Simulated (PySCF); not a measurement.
Al(F)2(NMe2) (C₂H₆AlF₂N), SMILES C[N]([Al]([F])[F])C.

The structure is a stationary point at B3LYP-D3(BJ)/def2-SVP. The structure was generated by enumeration; whether it is a known compound was not checked. The values are those of a single conformer.

These are PySCF with PBE/def2-TZVP values and carry that method's errors.

Isolated molecule, no solvent.

The total energy is -576.51461 hartree, the point group comes out as C2v and the highest occupied level is -5.52 eV. The lowest empty level is -1.55 eV. The orbital gap is 3.97 eV, the dipole moment comes out as 2.33 D and the quadrupole, principal values (traceless, Buckingham form, about the centre of nuclear charge) is -3.28, -2.36, 5.63 D·Å. The mean static polarisability comes out as 57.2 bohr³ (8.48 Å³) and the polarisability, principal values is 48.5, 57.2, 65.9 bohr³.
